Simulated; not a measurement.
Input:

Input for the program:
```yaml
crystal:
  periodic: [false, false, false]
  atoms:
    - {symbol: B, position_ang: [0.01974253, 0.02974738, -1.71195328]}
    - {symbol: Na, position_ang: [-0.01462358, -0.02203431, 1.26806862]}
    - {symbol: H, position_ang: [1.21694813, 0.03048893, -1.78254692]}
    - {symbol: H, position_ang: [-0.57698069, 1.06745601, -1.78521617]}
    - {symbol: H, position_ang: [-0.57782073, -1.00430438, -1.82122535]}
basis:
  gaussian:
    orbitals: 6-31G*
hamiltonian:
  xc: {name: PBE0}
total_charge: -1
```

Predict the final energy.

-188.75911 Eh (PBE0/6-31G*).

It need not be the lowest isomer of its formula.
